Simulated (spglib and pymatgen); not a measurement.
Film: ScAl, Pm-3m (No. 221), a = b = c = 3.3704 Å, α = β = γ = 90.00°.

Substrate: GaN, P6₃mc (No. 186), a = b = 3.1889 Å, c = 5.1924 Å, α = β = 90.00°, γ = 120.00°; face (110).

**Question.** How well do low-index faces of ScAl match GaN (110)? Give a small common cell within about 3 % in length and 1 % in angle.

**Answer.** This is not unique; one that fits is lattice matching after Zur and McGill, cells up to 250 Å², about 3 % in length and 1 % in angle, strain as put on the film; geometry alone, chemistry at the interface ignored.

```json
[
 {"film face": "(001)", "film meshes": "15", "substrate meshes": "6", "area (Å²)": "172.1", "side 1 (Å)": "10.38", "side 2 (Å)": "16.57", "angle (°)": "90.0", "strain 1 (%)": "+2.7", "strain 2 (%)": "-1.7"},
 {"film face": "(110)", "film meshes": "11", "substrate meshes": "6", "area (Å²)": "172.1", "side 1 (Å)": "11.05", "side 2 (Å)": "15.58", "angle (°)": "90.0", "strain 1 (%)": "-1.2", "strain 2 (%)": "-1.5"},
 {"film face": "(111)", "film meshes": "none", "substrate meshes": "–", "area (Å²)": "–", "side 1 (Å)": "–", "side 2 (Å)": "–", "angle (°)": "–", "strain 1 (%)": "–", "strain 2 (%)": "–"},
 {"film face": "(211)", "film meshes": "8", "substrate meshes": "8", "area (Å²)": "229.4", "side 1 (Å)": "7.58", "side 2 (Å)": "30.32", "angle (°)": "86.5", "strain 1 (%)": "+0.6", "strain 2 (%)": "+2.5"}
]
```

GaN: Coordinates from mp-804 of the Materials Project (computed, not measured).

The structure is the DFT-relaxed one (GGA, GGA+U or r2SCAN) of Materials Project entry mp-331. Worked out with spglib and pymatgen to 0.01 Å.
